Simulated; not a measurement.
# CuAgBr2F, from a guessed structure to a relaxed one

This structure for CuAgBr2F is made up. Its elements were placed in a known structure type with a cell scaled to their sizes. What cell does the guess relax to, and how far off was it?

Calculated with an electronic-structure code; DFT, PBEsol, plane-wave PAW, files of the set soft_1, scalar-relativistic, ferromagnetic start, cell and ions relaxed at zero pressure; PAW set soft_1, in the first sound run; inputs show where later runs differ.

## 1. Set-up

It takes space group Amm2 (No. 38, orthorhombic). The conventional cell has a = 4.676 Å, b = 6.562 Å, c = 6.538 Å, α = 90.00°, β = 90.00°, γ = 90.00°. Nearest to Ag lie 4 F at 3.21 to 3.32 Å and 8 Br at 3.24 to 3.34 Å. Nearest to Br lie 2 Cu at 2.30 to 2.33 Å and 4 Ag at 3.24 to 3.34 Å. Nearest to Cu lie 4 Br at 2.30 to 2.33 Å and 2 F at 2.34 Å. Nearest to F lie 2 Cu at 2.34 Å. Farther neighbours and most contacts between anions are not listed.

## 2. Relaxation of the guess

The guessed cell has no reason to be at equilibrium. It is relaxed with the atoms, within the space group of the guess.

input.yaml reads:

```yaml
crystal:
  lattice:
    - [4.676, 0.0, 0.0]
    - [0.0, 3.281, 3.269]
    - [0.0, -3.281, 3.269]
  atoms:
    - { symbol: Ag, position: [0.5, 0.0031, 0.0031] }
    - { symbol: Br, position: [0.0, 0.4884, 0.9934] }
    - { symbol: Br, position: [0.0, 0.9934, 0.4884] }
    - { symbol: Cu, position: [0.0, 0.4972, 0.4972], spin: 0.6 }
    - { symbol: F, position: [0.5, 0.4946, 0.4946] }
magnetization:
  spin_polarized: true
kpoints:
  mp_grid: { grid: [6, 6, 6] }
scf:
  occupations: { method: fermi_dirac, width: 0.05 }
hamiltonian:
  xc: pbesol
  pseudopotentials: { kind: paw, paw: { folder: soft_1 }, xc_functional: pbe }
relax:
  f_tol: 0.015
  max_steps: 70
  cell: {}
output:
  forces: true
  stress: true
```

Launch:

```
$ dft run input.yaml --threads 4 --pin off --max-ram 8192MiB --backend cpu --events-out ev --progress --plain --runs-dir out
```

Numbers of over 12 decimals in the logs are rounded to 6 here.

The program printed:

```text
Engine: dft, aarch64-unknown-linux-gnu
Pseudopotentials: kind: paw
Pseudopotential: Ag, paw, valence charge 19, recommended cutoff 420 eV (normal), soft_1/Ag.paw
Pseudopotential: Br, paw, valence charge 7, recommended cutoff 420 eV (normal), soft_1/Br.paw
Pseudopotential: Cu, paw, valence charge 19, recommended cutoff 420 eV (normal), soft_1/Cu.paw
Pseudopotential: F, paw, valence charge 7, recommended cutoff 420 eV (normal), soft_1/F.paw
Functional definition: PBEsol
  exchange = pbesol_x
  correlation = pbesol_c
Crystal: 5 atoms, lattice volume = 100.306 Å³
Basis set: ecut = 420 eV, 1935 PW (Γ), exchange–correlation on 64×64×64 points (8 copies of the dense FFT grid, shifted against one another)
Bands: 36, of which v1, the nominal top of the filled ones, is band 30 counted from 1 (29 counted from 0)
Symmetry: 4 space group operations
Space group: Amm2 (ITA 38), of the structure as read, at distance tolerance 4.6e-5 Å
Magnetic group: BNS 38.187 (UNI 285), of the structure as read, at distance tolerance 4.6e-5 Å
k-points: 52 of 216 (time reversal used)
Non-local potential: Ag, projectors of the file, l = 0: 3, l = 1: 2, l = 2: 2, l = 3: 1
Non-local potential: Br, projectors of the file, l = 0: 2, l = 1: 2, l = 2: 2
Non-local potential: Cu, projectors of the file, l = 0: 3, l = 1: 2, l = 2: 3, l = 3: 1
Non-local potential: F, projectors of the file, l = 0: 2, l = 1: 2, l = 2: 1
PAW form: soft (Blöchl's): semilocal exchange-correlation on the pseudo side does not see the compensation charge
PAW frozen core: Ag, regenerated for the run's functional, and the local potential with it (the file was generated under x = pbe(κ = 0.804, μ = 0.219515), c = pbe(β = 0.066725))
PAW frozen core: Br, regenerated for the run's functional, and the local potential with it (the file was generated under x = pbe(κ = 0.804, μ = 0.219515), c = pbe(β = 0.066725))
PAW frozen core: Cu, regenerated for the run's functional, and the local potential with it (the file was generated under x = pbe(κ = 0.804, μ = 0.219515), c = pbe(β = 0.066725))
PAW frozen core: F, regenerated for the run's functional, and the local potential with it (the file was generated under x = pbe(κ = 0.804, μ = 0.219515), c = pbe(β = 0.066725))
PAW one-centre angular grid: Ag, 590 points (default); XC on 64 Gauss nodes
PAW one-centre angular grid: Br, 110 points (default); XC on 64 Gauss nodes
PAW one-centre angular grid: Cu, 590 points (default); XC on 64 Gauss nodes
PAW one-centre angular grid: F, 110 points (default); XC on 64 Gauss nodes
Initial density: superposition of atomic densities (chi_scale 0.1, normalization cell, long waves kept (reshape's long-wave potential 0.15 eV rms))
Starting moments: Σ|m| = 0.6 μB on 1 of 5 sites
Initial wavefunctions: pseudopotential atomic-orbital guess
Functional: x = pbesol(κ = 0.804, μ = 0.123457), c = pbesol(β = 0.046)
SCF iter   1: F=—  HF=-20392.847581 eV  |F-HF|=—  |Δ(HF+E_count)|=         —  Δρ=1.62e-1 (↑1.51e-1 ↓1.62e-1)  dr2=1.14e2  dr2_m=7.78e-1  M=0.055 μB ∫|m|=0.081 μB  β_m=0.30  ethr=3.10e-3  ⟨swp⟩=7.0  Hψ=15361  notcnv=0  defer=10
preconditioner: auto → Kerker (q_TF=auto, 2.497 Å⁻¹)  [metal: Δε(μ)=0.011 eV  Ē_g=10.676 eV  σ=0.050 eV  W_gap=0.05  n_scr=26 (ndim 8)  ℏωp=24.3 eV  f_vac=0.020  D(μ)=5.58/eV (n_scr^D=56)]
spin=Collinear: Kerker preconditioning applied to the charge; magnetization (m = ρ↑ − ρ↓) channel mixes plain (no charge-response kernel on spin).
SCF iter   2: F=—  HF=-20384.038288 eV  |F-HF|=—  |Δ(HF+E_count)|=    8.81e0  Δρ=5.90e-2 (↑5.90e-2 ↓4.72e-2)  dr2=6.19e0  dr2_m=1.05e-1  M=0.267 μB ∫|m|=0.277 μB  β_m=0.30  ethr=3.10e-3  ⟨swp⟩=4.1  Hψ=10350  notcnv=0  defer=95
SCF iter   3: F=—  HF=-20383.157823 eV  |F-HF|=—  |Δ(HF+E_count)|=   8.80e-1  Δρ=2.67e-2 (↑2.67e-2 ↓2.26e-2)  dr2=1.05e0  dr2_m=1.36e-1  M=0.182 μB ∫|m|=0.188 μB  β_m=0.30  ethr=3.10e-3  ⟨swp⟩=2.0  Hψ=7354  notcnv=0  defer=132
SCF iter   4: F=—  HF=-20383.087575 eV  |F-HF|=—  |Δ(HF+E_count)|=   7.02e-2  Δρ=1.95e-2 (↑1.95e-2 ↓1.01e-2)  dr2=3.63e-1  dr2_m=1.01e-1  M=0.124 μB ∫|m|=0.136 μB  β_m=0.30  ethr=1.78e-3  ⟨swp⟩=2.0  Hψ=7338  notcnv=0  defer=136
SCF iter   5: F=—  HF=-20383.113240 eV  |F-HF|=—  |Δ(HF+E_count)|=   2.57e-2  Δρ=1.23e-2 (↑1.23e-2 ↓1.07e-2)  dr2=2.34e-1  dr2_m=6.93e-2  M=0.097 μB ∫|m|=0.110 μB  β_m=0.30  ethr=6.16e-4  ⟨swp⟩=2.1  Hψ=6399  notcnv=0  defer=136
SCF iter   6: F=—  HF=-20383.074631 eV  |F-HF|=—  |Δ(HF+E_count)|=   3.86e-2  Δρ=7.37e-3 (↑7.37e-3 ↓6.12e-3)  dr2=3.05e-2  dr2_m=3.50e-2  M=0.101 μB ∫|m|=0.109 μB  β_m=0.30  ethr=3.96e-4  ⟨swp⟩=2.0  Hψ=5973  notcnv=0  defer=136
SCF iter   7: F=—  HF=-20383.075947 eV  |F-HF|=—  |Δ(HF+E_count)|=   1.32e-3  Δρ=6.71e-3 (↑4.98e-3 ↓6.71e-3)  dr2=3.25e-2  dr2_m=2.48e-2  M=0.082 μB ∫|m|=0.091 μB  β_m=0.30  ethr=5.16e-5  ⟨swp⟩=2.0  Hψ=6351  notcnv=0  defer=136
Mixer restart at iter 7: flushing history
spin-set hold released at iteration 7 (site moments contracting): the magnetisation degrees of freedom join the quasi-Newton model from the next iteration; the mixer history was flushed
SCF iter   8: F=—  HF=-20383.073832 eV  |F-HF|=—  |Δ(HF+E_count)|=   2.11e-3  Δρ=4.64e-3 (↑3.64e-3 ↓4.64e-3)  dr2=8.64e-3  dr2_m=1.50e-2  M=0.074 μB ∫|m|=0.082 μB  β_m=0.57  ethr=5.16e-5  ⟨swp⟩=2.0  Hψ=4753  notcnv=0  defer=136
SCF iter   9: F=—  HF=-20383.076254 eV  |F-HF|=—  |Δ(HF+E_count)|=   2.42e-3  Δρ=2.94e-3 (↑1.77e-3 ↓2.94e-3)  dr2=9.68e-3  dr2_m=3.22e-3  M=0.048 μB ∫|m|=0.054 μB  β_m=0.61  ethr=1.46e-5  ⟨swp⟩=1.9  Hψ=4627  notcnv=0  defer=134
SCF iter  10: F=—  HF=-20383.075817 eV  |F-HF|=—  |Δ(HF+E_count)|=   4.37e-4  Δρ=1.41e-3 (↑1.41e-3 ↓1.03e-3)  dr2=4.19e-3  dr2_m=1.56e-4  M=0.022 μB ∫|m|=0.026 μB  β_m=0.49  ethr=1.46e-5  ⟨swp⟩=2.0  Hψ=5920  notcnv=0  defer=134
SCF iter  11: F=—  HF=-20383.075311 eV  |F-HF|=—  |Δ(HF+E_count)|=   5.06e-4  Δρ=4.54e-4 (↑4.05e-4 ↓4.54e-4)  dr2=5.29e-4  dr2_m=1.28e-4  M=0.019 μB ∫|m|=0.023 μB  β_m=0.75  ethr=7.10e-6  ⟨swp⟩=2.0  Hψ=5255  notcnv=0  defer=134
SCF iter  12: F=—  HF=-20383.075478 eV  |F-HF|=—  |Δ(HF+E_count)|=   1.67e-4  Δρ=5.11e-4 (↑5.11e-4 ↓3.39e-4)  dr2=5.45e-4  dr2_m=2.66e-5  M=0.007 μB ∫|m|=0.009 μB  β_m=0.86  ethr=8.96e-7  ⟨swp⟩=2.0  Hψ=5727  notcnv=0  defer=134
SCF iter  13: F=—  HF=-20383.075427 eV  |F-HF|=—  |Δ(HF+E_count)|=   5.11e-5  Δρ=7.58e-5 (↑5.99e-5 ↓7.58e-5)  dr2=9.09e-6  dr2_m=7.88e-7  M=0.001 μB ∫|m|=0.001 μB  β_m=0.88  ethr=8.96e-7  ⟨swp⟩=2.0  Hψ=5160  notcnv=0  defer=134
[...]
relax step  27: F+E_penalty+E_count = -20384.49042359 eV  Δ(F+E_penalty+E_count) = -1.195e-5 eV  max|allowed force component| = 3.470e-3 eV/Å  Δτ_max = 0.0041 Å  P = +0.013 GPa  Ω = 117.807 Å³  energy of the carried Pulay correction = -9.723e-3 eV  (9 SCF iters, dr2 threshold 6.93e-9 eV, accepted)
relax step  28: F+E_penalty+E_count = -20384.52122165 eV  Δ(F+E_penalty+E_count) = -3.080e-2 eV  max|allowed force component| = 1.934e-3 eV/Å  Δτ_max = 0.0000 Å  P = +0.383 GPa  Ω = 117.807 Å³  stress off target by 7.94e-1 GPa  SCF on the basis re-selected at this cell (its energy is not comparable with the rows above)  (11 SCF iters)
relax step  29: F+E_penalty+E_count = -20384.52363119 eV  Δ(F+E_penalty+E_count) = -2.410e-3 eV  max|allowed force component| = 2.753e-2 eV/Å  Δτ_max = 0.0303 Å  P = -0.048 GPa  Ω = 119.736 Å³  energy of the carried Pulay correction = -1.452e-3 eV  (12 SCF iters, dr2 threshold 5.00e-7 eV, accepted)
relax step  30: F+E_penalty+E_count = -20384.52392899 eV  Δ(F+E_penalty+E_count) = -2.978e-4 eV  max|allowed force component| = 3.540e-3 eV/Å  Δτ_max = 0.0086 Å  P = +0.006 GPa  Ω = 119.609 Å³  energy of the carried Pulay correction = -1.359e-3 eV  (9 SCF iters, dr2 threshold 4.74e-8 eV, accepted)
iter 1 solved again at ethr=2.56e-7 eV; its pass at ethr=3.10e-3 eV (dr2=1.51e-4 eV) is discarded
SCF iter   1: F=—  HF=-20384.520036 eV  |F-HF|=—  |Δ(HF+E_count)|=         —  Δρ=1.82e-4 (↑1.82e-4 ↓1.82e-4)  dr2=6.83e-6  dr2_m=6.56e-12  M=-0.000 μB ∫|m|=0.000 μB  β_m=0.30  ethr=2.56e-7  ⟨swp⟩=3.3  Hψ=25734  notcnv=0
preconditioner: auto → none  [metal: Δε(μ)=0.069 eV  Ē_g=10.673 eV  σ=0.050 eV  W_gap=0.32  n_scr=30 (ndim 8)  ℏωp=22.3 eV  f_vac=0.194  D(μ)=2.11/eV (n_scr^D=10)]
SCF iter   2: F=—  HF=-20384.522503 eV  |F-HF|=—  |Δ(HF+E_count)|=   2.47e-3  Δρ=1.27e-4 (↑1.27e-4 ↓1.27e-4)  dr2=2.67e-6  dr2_m=3.52e-12  M=-0.000 μB ∫|m|=0.000 μB  β_m=0.47  ethr=1.16e-8  ⟨swp⟩=2.0  Hψ=5773  notcnv=0
SCF iter   3: F=—  HF=-20384.525001 eV  |F-HF|=—  |Δ(HF+E_count)|=   2.50e-3  Δρ=6.80e-5 (↑6.80e-5 ↓6.80e-5)  dr2=1.22e-5  dr2_m=1.07e-12  M=-0.000 μB ∫|m|=0.000 μB  β_m=0.37  ethr=4.52e-9  ⟨swp⟩=2.6  Hψ=6208  notcnv=0  recentre
SCF iter   4: F=—  HF=-20384.525084 eV  |F-HF|=—  |Δ(HF+E_count)|=   8.33e-5  Δρ=5.17e-5 (↑5.17e-5 ↓5.17e-5)  dr2=5.55e-6  dr2_m=9.02e-13  M=-0.000 μB ∫|m|=0.000 μB  β_m=0.31  ethr=4.52e-9  ⟨swp⟩=2.0  Hψ=6616  notcnv=0
SCF iter   5: F=—  HF=-20384.525301 eV  |F-HF|=—  |Δ(HF+E_count)|=   2.17e-4  Δρ=1.29e-5 (↑1.29e-5 ↓1.29e-5)  dr2=1.08e-7  dr2_m=3.72e-13  M=-0.000 μB ∫|m|=0.000 μB  β_m=0.35  ethr=4.52e-9  ⟨swp⟩=2.0  Hψ=5534  notcnv=0
SCF iter   6: F=—  HF=-20384.525325 eV  |F-HF|=—  |Δ(HF+E_count)|=   2.37e-5  Δρ=4.40e-6 (↑4.40e-6 ↓4.40e-6)  dr2=2.26e-8  dr2_m=1.74e-13  M=-0.000 μB ∫|m|=0.000 μB  β_m=0.43  ethr=1.83e-10  ⟨swp⟩=2.0  Hψ=5614  notcnv=0
SCF iter   7: F=—  HF=-20384.525328 eV  |F-HF|=—  |Δ(HF+E_count)|=   2.84e-6  Δρ=9.54e-7 (↑9.54e-7 ↓9.46e-7)  dr2=3.62e-9  dr2_m=6.05e-14  M=-0.000 μB ∫|m|=0.000 μB  β_m=0.42  ethr=3.83e-11  ⟨swp⟩=2.0  Hψ=5750  notcnv=0
SCF iter   8: F=—  HF=-20384.525302 eV  |F-HF|=—  |Δ(HF+E_count)|=   2.54e-5  Δρ=8.01e-7 (↑8.01e-7 ↓8.00e-7)  dr2=1.36e-9  dr2_m=3.36e-14  M=-0.000 μB ∫|m|=0.000 μB  β_m=0.46  ethr=6.14e-12  ⟨swp⟩=3.0  Hψ=7956  notcnv=0
SCF iter   9: F=—  HF=-20384.525302 eV  |F-HF|=—  |Δ(HF+E_count)|=   6.32e-8  Δρ=3.61e-7 (↑3.61e-7 ↓3.59e-7)  dr2=3.42e-10  dr2_m=2.31e-14  M=-0.000 μB ∫|m|=0.000 μB  β_m=0.73  ethr=2.31e-12  ⟨swp⟩=2.0  Hψ=5680  notcnv=0
SCF iter  10: F=—  HF=-20384.525302 eV  |F-HF|=—  |Δ(HF+E_count)|=   1.49e-8  Δρ=1.15e-7 (↑1.12e-7 ↓1.15e-7)  dr2=9.19e-11  dr2_m=6.17e-15  M=-0.000 μB ∫|m|=0.000 μB  β_m=0.61  ethr=1.00e-12  ⟨swp⟩=2.0  Hψ=5888  notcnv=0
SCF iter  11: F=-20384.525302 eV  HF=-20384.525302 eV  |F-HF|=1.38e-10  |Δ(HF+E_count)|=  7.28e-12  Δρ=6.64e-8 (↑6.64e-8 ↓6.37e-8)  dr2=1.39e-11  dr2_m=4.12e-15  M=-0.000 μB ∫|m|=0.000 μB  ethr=1.00e-12  ⟨swp⟩=4.0  Hψ=11535  notcnv=0
the starting moments were not kept: the SCF closed with an absolute magnetisation of 7.9e-8 μB, where they sum to 0.6 μB in size (1 site). That is at most 0.1 of that sum. Measured as dr2_m measures the in/out step, that magnetisation stands 6.9e-15 eV from none, at or under the dr2_threshold of 5.0e-11 eV: it is no larger than a step whose dr2_m would equal this threshold.
SCF 31 converged in 11 iterations: F = -20384.525302 eV  dr2 = 1.39e-11
relax step  31: F+E_penalty+E_count = -20384.52530233 eV  Δ(F+E_penalty+E_count) = -1.373e-3 eV  max|allowed force component| = 3.491e-3 eV/Å  Δτ_max = 0.0000 Å  P = +0.006 GPa  Ω = 119.609 Å³  stress off target by 2.09e-2 GPa  SCF on the basis re-selected at this cell (its energy is not comparable with the rows above)  (11 SCF iters)
basis re-selected at this cell: Δ(F+E_penalty+E_count) = -1.373e-3 eV, ΔP = +0.001 GPa vs the last step (what re-selecting the basis moved, of the pressure what is left beyond the Pulay correction that the steps carried, after the strain that the cell walked since its last selection, with what the two solves' SCF thresholds leave and, on support functions, any second-order correction that the steps lacked; it is no m [...]
SCF converged after 11 iterations
Magnetization: -0.0000 μB (29.5000 up, 29.5000 down)
Absolute magnetization: 0.0000 μB (∫|ρ↑−ρ↓|, with the PAW one-centre terms)
Spin contamination: 0.0000 ħ² per cell (⟨S²⟩ above its minimum at these occupations)
Per-site moments (μB) at R_I (Å): [(-3.961496669991344e-9, 1.075933), (-6.530651847466329e-9, 1.000823), (-6.530651536156115e-9, 1.000823), (-4.135476543411916e-8, 0.791425), (-6.872547053656759e-9, 0.791425)]
Free energy (F): -20384.525302 eV
Harris-Foulkes:  -20384.525302 eV  (|F-HF|=1.38e-10)
Internal energy: -20384.508322 eV  (E = F + TS)
E sigma→0 (E₀):  -20384.516812 eV
Entropy (-TS):   -0.016981 eV (-3.396 meV/atom)
Fermi energy:    4.867697 eV
--- Per-component energies (eV) ---
  E_band       = -1074.777611
  E_kinetic    = 1183.731753
  E_local      = -11865.745117  (includes V_loc(G=0)·N_el)
  E_nonlocal   = 1127.826155
  E_hartree    = 5204.000406
  E_xc         = -687.063707
  E_vxc        = -598.876494  (∫ρ·V_xc dr)
  E_paw        = -10407.089350  (= ΣΔE_a)
  E_vpaw       = -1329.716502  (= ΣTr[D̂ρ^β])
  E_aug_tail   = 0.002051  (compensation charges beyond the density's cutoff)
  E_ewald      = -4940.926441
  E_core_change = 0.755927  (= ΣΔE_core)
  E_smearing   = -0.016981  (= −TS)
  E_closure    = 0.000000  (closes the sum)
  Σ components = -20384.525302   (vs F -20384.525302, Δ=0.00e0)
--- Forces (eV/Å), atoms counted from 1 ---
  atom   1  Ag     0.00000000     0.00000000    -0.00052975
  atom   2  Br     0.00000000     0.00208714     0.00038038
  atom   3  Br     0.00000000    -0.00208714     0.00038038
  atom   4  Cu     0.00000000     0.00000000     0.00326066
  atom   5  F      0.00000000     0.00000000    -0.00349111
  max |Σ_I F_I| component: 5.55e-7 eV/Å
--- Stress (GPa, compression-positive) ---
        0.001888       0.000000       0.000000
        0.000000       0.020937       0.000000
        0.000000       0.000000      -0.004050
  P = ⅓ Tr σ = 0.0063 GPa (0.063 kbar)
--- Relaxed structure (28 steps of the walk, 26 accepted, 3 SCFs on fresh bases) ---
  F+E_penalty+E_count = -20384.52530233 eV   max|allowed force component| = 3.491e-3 eV/Å   (the final SCF, on the basis selected at the relaxed cell)
  cell:  # Å, volume = 119.6086 Å³
    - [3.814090, 0.0, 0.0]
    - [0.0, 4.083033, 3.840242]
    - [0.0, -4.083033, 3.840242]
  atoms:
    - { symbol: Ag, position: [0.500000, 0.154344, 0.154344] }
    - { symbol: Br, position: [0, 0.353117, 0.918678] }
    - { symbol: Br, position: [0, 0.918678, 0.353117] }
    - { symbol: Cu, position: [0, 0.538971, 0.538971] }
    - { symbol: F, position: [0.500000, 0.511590, 0.511590] }
```

It took 7.4 min on 4 threads of Arm Neoverse V1, shared host; peak memory 0.67 GiB.

Relaxation path (22 of 31):

```
step  energy less that of the first step (eV)  largest force component (eV/Å)  pressure (GPa)  volume (Å³)
   1                                   0.0000                          0.2730            0.44       100.31
   2                                  -0.4232                          0.1655           -0.64        98.88
   4                                  -1.0624                          0.0786            0.40        93.88
   5                                  -1.2282                          0.1816           -1.43        97.96
   7                                  -1.2557                          0.1396           -0.27        97.32
   8                                  -1.2725                          0.0986            0.28        97.94
  10                                  -1.3080                          0.1429            0.61       102.59
  11                                  -1.3127                          0.0457           -0.36       105.24
  12                                  -1.3142                          0.0270            0.01       104.28
 14*                                  -1.3683                          0.0083            0.78       104.47
  15                                  -1.3850                          0.1037            0.45       108.44
  17                                  -1.3936                          0.1098           -0.22       112.09
  18                                  -1.3989                          0.0532            0.24       112.67
  20                                  -1.4041                          0.0212            0.01       116.62
  21                                  -1.4020                          0.1220           -0.66       120.06
  22                                  -1.4084                          0.0455            0.00       117.62
  24                                  -1.4066                          0.1395           -0.04       118.70
  25                                  -1.4139                          0.0241           -0.17       117.78
  27                                  -1.4149                          0.0035            0.01       117.81
 28*                                  -1.4457                          0.0019            0.38       117.81
  30                                  -1.4484                          0.0035            0.01       119.61
 31*                                  -1.4498                          0.0035            0.01       119.61
```

Relaxation steps marked * repeat the geometry before them on a plane-wave basis chosen anew for their cell, so energy and pressure can jump there. Other such steps can lie between the rows shown. Relaxation steps 6, 24 were tried and not accepted.

Forces are held to the 4 operations that the run works with; a distortion that breaks them can't arise in this run.

```csv
cell as run,before,after,change
a (Å),4.676,3.814,-18.4 %
b (Å),4.632,5.605,+21.0 %
c (Å),4.632,5.605,+21.0 %
α (°),90.21,93.51,+3.7 %
volume (Å³/atom),20.06,23.92,+19.2 %
```

The atoms that moved most (Å, as changes of fractional coordinates times the final cell):

```csv
atom,dx,dy,dz,length
Ag1,0.000,0.000,1.162,1.162
Br2,0.000,-0.247,-0.806,0.844
Br3,0.000,0.247,-0.806,0.844
Cu4,0.000,0.000,0.321,0.321
F5,0.000,0.000,0.130,0.130
```

Final coordinates:

```cif
data_structure
_symmetry_space_group_name_H-M 'P 1'
_symmetry_Int_Tables_number 1
_cell_length_a 3.8141
_cell_length_b 5.6052
_cell_length_c 5.6052
_cell_angle_alpha 93.510
_cell_angle_beta 90.000
_cell_angle_gamma 90.000
_cell_volume 119.61
loop_
_atom_site_label
_atom_site_type_symbol
_atom_site_fract_x
_atom_site_fract_y
_atom_site_fract_z
_atom_site_occupancy
Ag1 Ag 0.50000 0.15434 0.15434 1
Br2 Br 0.00000 0.35312 0.91868 1
Br3 Br 0.00000 0.91868 0.35312 1
Cu4 Cu 0.00000 0.53897 0.53897 1
F5 F 0.50000 0.51159 0.51159 1
```

Numbers from this step:

- free energy: -20384.5253 eV
- energy at zero smearing: -20384.5168 eV
- smearing term TS: 0.01698 eV
- Fermi energy: 4.868 eV
- electrons: 59
- symmetry operations: 4
- pressure: 0.006259 GPa

The shortest distance of each pair, which need not be the same contact before and after:

```csv
pair,guess (Å),relaxed (Å)
Cu–F,2.338,1.919
Br–Cu,2.299,2.426
Ag–Br,3.244,2.608
Ag–F,3.213,2.744
Br–F,3.287,3.143
```

The relaxation ends with a largest force component of 0.0035 eV/Å and a pressure of 0.01 GPa. No moment survives the cycle: this start ends non-magnetic.

[end of part 1 of 2]

[Logs are printed without paths, hosts, clocks, repeated set-up lines and the standing remarks that a program may print on its own settings, such as how far it seeks lower states.]

[Hosts, paths, dates, database ids (printed as entryN), source tags and the programs' standing remarks are cut or masked in the printed files.]
